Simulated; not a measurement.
# Decaying states in the gap of La2TeS2, part 2 of 2

Aim: relax a made-up compound, La2TeS2, and see how good a tunnel barrier it would be. It is built by putting S for O, Te for Se in the La2SeO2 structure of space group P-3m1, with the volume rescaled by atomic radii. The parent structure comes from the Materials Project.

r2SCAN DFT, plane waves, PAW files (the session's first sound run).

So far, gap on path (eV): step 3 (the bulk crystal and its band edges, r2SCAN) 2.16; step 5 (LDA, cutoff 420 eV) 1.75.

The structure was built from a prototype and need not be the compound's stable phase.

### Step 6. Complex bands at another level, cutoff 420 eV (continued)

K parallel (0, 0); values up to 1.5 1/Å, a degenerate pair printed once or twice; energies at which all values exceed this have no row. The Im kz of the slowest decaying states by energy, zero at the highest filled level on the SCF mesh:

```
energy (eV)  decay 1 (Å⁻¹)  decay 2 (Å⁻¹)  decay 3 (Å⁻¹)  decay 4 (Å⁻¹)
      -1.00          0.147          0.292          0.407          0.602
      -0.82          0.136          0.317          0.382          0.589
      -0.73         0.0955          0.330          0.379          0.582
      -0.55          0.174          0.364          0.395          0.567
      -0.37          0.245          0.404          0.417          0.550
      -0.28         0.0307         0.0565          0.261          0.423
      -0.10          0.123          0.204          0.282          0.443
      -0.01          0.153          0.237          0.288          0.450
       0.17          0.138          0.221          0.279          0.296
       0.35          0.170          0.276          0.298          0.305
       0.44          0.181          0.295          0.298          0.313
       0.62          0.196          0.295          0.320          0.324
       0.80          0.206          0.289          0.327          0.332
       0.89          0.209          0.285          0.327          0.334
       1.07          0.213          0.274          0.323          0.332
       1.25          0.213          0.259          0.313          0.323
       1.34          0.211          0.249          0.306          0.316
       1.52          0.204          0.225          0.287          0.297
       1.70          0.187          0.191          0.259          0.267
       1.79          0.157          0.180          0.241          0.244
       1.97          0.129          0.158          0.188          0.319
       2.06          0.117          0.145          0.298          0.307
       2.24          0.174          0.209          0.306          0.417
       2.42          0.201          0.305          0.343          0.371
       2.51          0.142          0.178          0.266          0.296
       2.69          0.149          0.184          0.288          0.314
```

K parallel (0, 0). The Re kz of states that move upwards by energy, zero at the highest filled level on the SCF mesh:

```
energy (eV)  channel 1 (Å⁻¹)  channel 2 (Å⁻¹)  channel 3 (Å⁻¹)  channel 4 (Å⁻¹)
      -1.00           -0.729           -0.269                -                -
      -0.82           -0.574           -0.222                -                -
      -0.73           -0.482           -0.199                -                -
      -0.55           -0.395           -0.313           -0.147                -
      -0.37           -0.299           -0.151          -0.0786                -
      -0.28           -0.251                -                -                -
      -0.10           -0.138                -                -                -
      -0.01          -0.0407                -                -                -
       0.17                -                -                -                -
       0.35                -                -                -                -
       0.44                -                -                -                -
       0.62                -                -                -                -
       0.80                -                -                -                -
       0.89                -                -                -                -
       1.07                -                -                -                -
       1.25                -                -                -                -
       1.34                -                -                -                -
       1.52                -                -                -                -
       1.70                -                -                -                -
       1.79                -                -                -                -
       1.97           -0.679                -                -                -
       2.06           -0.569            0.159                -                -
       2.24            0.114            0.137                -                -
       2.42           -0.597            0.288            0.326                -
       2.51            0.537                -                -                -
       2.69           -0.633           -0.587            0.279            0.561
```

K parallel (0.3333, 0); values up to 1.5 1/Å, a degenerate pair printed once or twice; energies at which all values exceed this have no row. Table of Im kz of the slowest decaying states by energy, zero at the highest filled level on the SCF mesh:

```
energy (eV)  decay 1 (Å⁻¹)  decay 2 (Å⁻¹)  decay 3 (Å⁻¹)  decay 4 (Å⁻¹)
      -1.00         0.0892          0.149          0.186          0.307
      -0.82         0.0757          0.248          0.341          0.589
      -0.64         0.0965          0.188          0.304          0.367
      -0.46          0.119          0.193          0.275          0.342
      -0.28          0.237          0.238          0.318          0.370
      -0.10          0.266          0.306          0.338          0.392
      -0.01          0.277          0.333          0.342          0.401
       0.08          0.286          0.344          0.356          0.409
       0.26          0.299          0.341          0.395          0.423
       0.44          0.308          0.334          0.419          0.434
       0.62          0.313          0.322          0.428          0.442
       0.80          0.305          0.314          0.427          0.448
       1.07          0.272          0.310          0.412          0.451
       1.25          0.242          0.302          0.396          0.448
       1.43          0.201          0.290          0.375          0.440
       1.61          0.139          0.271          0.349          0.426
       1.79          0.240          0.314          0.404          0.452
       1.97          0.184          0.264          0.376          0.433
       2.15         0.0995          0.115          0.338          0.405
       2.33          0.121          0.162          0.283          0.356
       2.51          0.133          0.187          0.260          0.338
       2.69        0.00424          0.154          0.203          0.294
```

At the listed wavevectors the last open channel is at -0.01 eV and the next at +1.79 eV on the grid. At +0.89 eV, the grid energy nearest the filling level (the middle of the gap on the SCF mesh), the slowest state at the listed wavevectors decays with κ = 0.209 Å⁻¹, its amplitude falling by e over 4.8 Å; the first such run, plane (100), gave 0.236 Å⁻¹.

### Step 7. What came out

```yaml
band_gap: 2.16 eV
least_decay_constant_at_mid_gap_normal_to_100: 0.236 Å⁻¹
least_decay_constant_lda: 0.209 Å⁻¹
```

With r2SCAN, the slowest decay at the wavevectors tried is κ = 0.236 Å⁻¹, normal to (100). Through such a film the transmission near mid-gap falls as exp(−2κd), a factor of ten every 4.9 Å. A free electron under a barrier of half the gap would need a mass of 0.20 mₑ to decay at this rate. With LDA the gap goes from 2.16 to 1.75 eV and the decay constant, over the first 2 listed wavevectors, from 0.236 to 0.209 Å⁻¹. The compound is made up by substitution; its stability against other phases and against distortions of the cell's symmetry was not tested. r2SCAN still narrows gaps, if less than LDA and GGA do, while spin-orbit coupling, left out here, narrows them in compounds of heavy elements, so the error in κ can go either way.

Wall times in the study that this comes from, which may hold more runs than are used here (La2TeS2, 5 atoms), all on 2 threads of Arm Neoverse V2, shared host:

| run | level | k-mesh | cutoff | wall time |
| --- | --- | --- | --- | --- |
| cell relaxation | r2SCAN | 6×6×4 | 500 eV | 59 s |
| SCF and bands | r2SCAN | 6×6×4 | 500 eV | 22 s |
| SCF and transmission | r2SCAN | 6×4×6 | 500 eV | 2.1 min |
| SCF and bands | LDA | 6×6×4 | 420 eV | 12 s |
| SCF and transmission | LDA | 6×4×6 | 420 eV | 85 s |

[Logs are printed without paths, hosts, clocks, repeated set-up lines and the standing remarks that a program may print on its own settings, such as how far it seeks lower states.]

[Hosts, paths, dates, database ids (printed as entryN), source tags and the programs' standing remarks are cut or masked in the printed files.]

[New means built here by substitution; the compound itself may be known and measured.]
